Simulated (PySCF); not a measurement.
Gas-phase reaction: HF + C4H6 (butadiene) → CH3F + C3H4 (propyne)

Method: PySCF energies plus ideal-gas RRHO corrections (1 bar). Table values come from the NASA 1993 polynomials. † marks an energy on the PBE0/def2-TZVP geometry and frequencies; other levels use their own. MP2 freezes the core. 6-31G* has spherical d functions here. All species are closed-shell singlets. B3LYP is the form with VWN-RPA correlation. MP2 isn't extrapolated to the basis-set limit. The table's entry may be an old estimate for CH3F (not checked at source).

```json
[
 {"level": "table", "ΔH°(298 K), kJ": "109.4"},
 {"level": "B3LYP/def2-TZVP†", "ΔH°(298 K), kJ": "95.5"},
 {"level": "BLYP/def2-TZVP†", "ΔH°(298 K), kJ": "___"},
 {"level": "HF/6-31G*", "ΔH°(298 K), kJ": "___"},
 {"level": "MP2/def2-SVP†", "ΔH°(298 K), kJ": "95.9"},
 {"level": "r2SCAN/def2-TZVP†", "ΔH°(298 K), kJ": "104.7"},
 {"level": "ωB97X-V/def2-TZVP†", "ΔH°(298 K), kJ": "___"}
]
```

### Question
Some entries are withheld; supply them.

### Answer

- BLYP/def2-TZVP†, ΔH°(298 K), kJ: 93.7
- HF/6-31G*, ΔH°(298 K), kJ: 62.8
- ωB97X-V/def2-TZVP†, ΔH°(298 K), kJ: 92.5
